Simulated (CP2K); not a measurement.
## CP2K run on BaTe3 (P-42_1m, 8 atoms in the cell): self-consistent single point

Method of the run: CP2K with PBEsol, GPW, DZVP-MOLOPT-SR-GTH basis, GTH-PBE potentials (GTH_POTENTIALS).

This input was run:

```
&GLOBAL
  PROJECT bulk
  RUN_TYPE ENERGY_FORCE
  PRINT_LEVEL MEDIUM
&END GLOBAL
&FORCE_EVAL
  METHOD Quickstep
  STRESS_TENSOR ANALYTICAL
  &DFT
    BASIS_SET_FILE_NAME BASIS_MOLOPT
    POTENTIAL_FILE_NAME GTH_POTENTIALS
    &QS
      METHOD GPW
      EPS_DEFAULT 1E-11
    &END QS
    &MGRID
      CUTOFF 500
      REL_CUTOFF 50
      NGRIDS 5
    &END MGRID
    &SCF
      SCF_GUESS ATOMIC
      EPS_SCF 1E-6
      MAX_SCF 100
      ADDED_MOS 10
      &DIAGONALIZATION
        ALGORITHM STANDARD
      &END DIAGONALIZATION
      &MIXING
        METHOD BROYDEN_MIXING
        ALPHA 0.3
        NBUFFER 8
        BETA 1.5
      &END MIXING
    &END SCF
    &KPOINTS
      SCHEME MONKHORST-PACK 3 3 5
    &END KPOINTS
    &XC
      &XC_FUNCTIONAL
        &PBE
          PARAMETRIZATION PBESOL
        &END PBE
      &END XC_FUNCTIONAL
    &END XC
    &PRINT
      &MO
        EIGENVALUES T
        OCCUPATION_NUMBERS T
        NDIGITS 8
        FILENAME mo
        &EACH
          QS_SCF 0
        &END EACH
        ADD_LAST NUMERIC
      &END MO
      &MULLIKEN ON
      &END MULLIKEN
    &END PRINT
  &END DFT
  &SUBSYS
    &CELL
      A 8.07664000 0.00000000 0.00000000
      B 0.00000000 8.07664000 0.00000000
      C 0.00000000 0.00000000 4.48623000
      PERIODIC XYZ
    &END CELL
    &COORD
      Ba       4.03832000     4.03832000     0.00000000
      Ba       0.00000000     0.00000000     0.00000000
      Te       5.64912508     6.46583492     2.20964772
      Te       6.46583492     2.42751492     2.27658228
      Te       2.42751492     1.61080508     2.20964772
      Te       1.61080508     5.64912508     2.27658228
      Te       4.03832000     0.00000000     0.57486551
      Te       0.00000000     4.03832000     3.91136449
    &END COORD
    &KIND Ba
      BASIS_SET DZVP-MOLOPT-SR-GTH
      POTENTIAL GTH-PBE-q10
    &END KIND
    &KIND Te
      BASIS_SET DZVP-MOLOPT-SR-GTH
      POTENTIAL GTH-PBE-q6
    &END KIND
  &END SUBSYS
  &PRINT
    &FORCES ON
    &END FORCES
    &STRESS_TENSOR ON
    &END STRESS_TENSOR
  &END PRINT
&END FORCE_EVAL
```

Output (repeated stretches shortened):

```
 GLOBAL| Method name                                                        CP2K
 GLOBAL| Project name                                                       bulk
 GLOBAL| Run type                                                   ENERGY_FORCE

 CELL| Volume [angstrom^3]:                                           292.646265
 CELL| Vector a [angstrom]:       8.077     0.000     0.000   |a| =     8.076640
 CELL| Vector b [angstrom]:       0.000     8.077     0.000   |b| =     8.076640
 CELL| Vector c [angstrom]:       0.000     0.000     4.486   |c| =     4.486230
 CELL| Angle (b,c), alpha [degree]:                                    90.000000
 CELL| Angle (a,c), beta  [degree]:                                    90.000000
 CELL| Angle (a,b), gamma [degree]:                                    90.000000
 CELL| Numerically orthorhombic:                                             YES
 CELL| Periodicity                                                           XYZ

 DFT| Spin restricted Kohn-Sham (RKS) calculation                            RKS
 DFT| Multiplicity                                                             1
 DFT| Number of spin states                                                    1
 DFT| Charge                                                                   0
 DFT| XC density smoothing                                                  NONE
 DFT| XC derivatives                                                          PW

 QS| Method:                                                                 GPW
 QS| Density plane wave grid type                        NON-SPHERICAL FULLSPACE
 QS| Number of grid levels:                                                    5
 QS| Density cutoff [a.u.]:                                                250.0
 QS| Multi grid cutoff [a.u.]: 1) grid level                               250.0
   [... lines left out ...]
 BRILLOUIN| Wavefunction type                                            COMPLEX
 BRILLOUIN| List of Kpoints [2 Pi/Bohr]                                       23
 BRILLOUIN| Number           Weight            X              Y              Z
 BRILLOUIN|     1           0.04444       -0.33333       -0.33333       -0.40000
 BRILLOUIN|     2           0.04444       -0.33333       -0.33333       -0.20000
 BRILLOUIN|     3           0.04444       -0.33333       -0.33333        0.00000
   [... 20 lines left out ...]
 *******************************************************************************

 Extrapolation method: initial_guess

 Re-scaling the density matrix to get the right number of electrons
                  # Electrons              Trace(P)               Scaling factor
                           56                56.000                        1.000

 Number of electrons:                                                         56
 Number of occupied orbitals:                                                 28
 Number of molecular orbitals:                                                38

 Number of orbital functions:                                                106
 Number of independent orbital functions:                                    106
 SCF WAVEFUNCTION OPTIMIZATION

  Step     Update method      Time    Convergence         Total energy    Change
     1 NoMix/Diag. 0.30E+00      -     1.83972132      -100.4824826597 -1.00E+02
     2 Broy./Diag. 0.30E+00      -     0.01899587      -100.4418537527  4.06E-02
     3 Broy./Diag. 0.30E+00      -     0.08892524      -100.0559948233  3.86E-01
     4 Broy./Diag. 0.30E+00      -     0.00286295       -99.9704048039  8.56E-02
     5 Broy./Diag. 0.30E+00      -     0.00555025       -99.9497381627  2.07E-02
     6 Broy./Diag. 0.30E+00      -     0.00089243       -99.9514359791 -1.70E-03
     7 Broy./Diag. 0.30E+00      -     0.00093181       -99.9631409626 -1.17E-02
   [... 7 lines left out ...]
    15 Broy./Diag. 0.30E+00      -     0.00000202       -99.9649060398 -1.43E-05
    16 Broy./Diag. 0.30E+00      -     0.00000491       -99.9648884520  1.76E-05
    17 Broy./Diag. 0.30E+00      -     0.00000101       -99.9648814096  7.04E-06
    18 Broy./Diag. 0.30E+00      -     0.00000137       -99.9648737404  7.67E-06
    19 Broy./Diag. 0.30E+00      -     0.00000016       -99.9648711292  2.61E-06
  *** SCF run converged in    19 steps ***

  Electronic density on regular grids:        -56.0000000000       -0.0000000000
  Core density on regular grids:               55.9999999987       -0.0000000013
  Total charge density on r-space grids:       -0.0000000014
  Total charge density g-space grids:          -0.0000000014

  Overlap energy of the core charge distribution:               0.00000000196262
  Self energy of the core charge distribution:               -210.44907428824843
  Core Hamiltonian energy:                                     41.76624497880953
  Hartree energy:                                              86.83076023532040
  Exchange-correlation energy:                                -18.11280205701249

  Total energy:                                               -99.96487112916834

                     Mulliken Population Analysis

 #  Atom  Element  Kind  Atomic population                           Net charge
       1     Ba       1          9.201339                              0.798661
       2     Ba       1          9.201339                              0.798661
       3     Te       2          6.389649                             -0.389649
       4     Te       2          6.389649                             -0.389649
       5     Te       2          6.389649                             -0.389649
       6     Te       2          6.389649                             -0.389649
       7     Te       2          6.019363                             -0.019363
       8     Te       2          6.019363                             -0.019363
 # Total charge                             56.000000                  0.000000

 ENERGY| Total FORCE_EVAL ( QS ) energy [hartree]            -99.964869100226508

 FORCES| Atomic forces [hartree/bohr]
 FORCES|   Atom     x               y               z               |f|
 FORCES|      1 -2.67029663E-10  4.14140572E-10 -1.00344395E-09   1.11790743E-09
 FORCES|      2  7.04313782E-11  5.71080885E-10  6.39148964E-10   8.60003113E-10
 FORCES|      3  4.93267840E-03 -4.93266095E-03  5.91290509E-03   9.14466549E-03
 FORCES|      4 -4.93267876E-03 -4.93266171E-03 -5.91290471E-03   9.14466584E-03
 FORCES|      5 -4.93267834E-03  4.93266063E-03  5.91290463E-03   9.14466498E-03
 FORCES|      6  4.93267897E-03  4.93266169E-03 -5.91290509E-03   9.14466619E-03
 FORCES|      7  1.27452843E-10  1.16728949E-10 -1.07033747E-02   1.07033747E-02
 FORCES|      8 -1.90379668E-10 -7.52514885E-10  1.07033752E-02   1.07033752E-02
 FORCES| Sum     8.66064172E-12  9.46002828E-12  8.52525689E-12
 FORCES| Total atomic force                                       1.54006122E-11

 STRESS| Analytical stress tensor [bar]
 STRESS|                        x                   y                   z
 STRESS|      x       -4.29131576020E+03   2.30529369531E-03  -1.64100515179E-04
 STRESS|      y        2.30529369531E-03  -4.29131007205E+03  -6.02200764250E-04
 STRESS|      z       -1.64100515179E-04  -6.02200764250E-04  -5.49198789521E+03
 STRESS| 1/3 Trace                                            -4.69153790916E+03
```

The run converged in 19 iterations.

The starting cell comes from a database of computed structures (which also holds hypothetical and non-ambient phases and stackings), without a prior relaxation at this level. Values carry the incompleteness of an atom-centred basis. The potentials were made for another functional than the one used.

Cost on one core of a shared machine: roughly 50 s.
